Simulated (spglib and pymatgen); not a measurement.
## CsEuCl₃ in Pnma

Space group Pnma (No. 62); a = 7.964 Å, b = 11.211 Å, c = 7.848 Å, α = β = γ = 90.00°

```
atom  site  symmetry       x       y       z
----  ----  --------  ------  ------  ------
Cs      4c       .m.  0.4559  0.2500  0.0102
Eu      4a        -1  0.0000  0.0000  0.0000
Cl      8d         1  0.2121  0.0331  0.2889
Cl      4c       .m.  0.0103  0.2500  0.9373
```

Q: Generate every atomic position in the conventional cell.

A: 20 atoms, in fractional coordinates:

```
atom       x       y       z
----  ------  ------  ------
Cs    0.0441  0.7500  0.5102
Cs    0.4559  0.2500  0.0102
Cs    0.5441  0.7500  0.9898
Cs    0.9559  0.2500  0.4898
Eu    0.0000  0.0000  0.0000
Eu    0.0000  0.5000  0.0000
Eu    0.5000  0.0000  0.5000
Eu    0.5000  0.5000  0.5000
Cl    0.2121  0.0331  0.2889
Cl    0.2121  0.4669  0.2889
Cl    0.2879  0.5331  0.7889
Cl    0.2879  0.9669  0.7889
Cl    0.7121  0.0331  0.2111
Cl    0.7121  0.4669  0.2111
Cl    0.7879  0.5331  0.7111
Cl    0.7879  0.9669  0.7111
Cl    0.0103  0.2500  0.9373
Cl    0.4897  0.7500  0.4373
Cl    0.5103  0.2500  0.5627
Cl    0.9897  0.7500  0.0627
```

The structure is the DFT-relaxed one (GGA, GGA+U or r2SCAN) of Materials Project entry mp-1213256. Worked out with spglib and pymatgen to 0.01 Å.
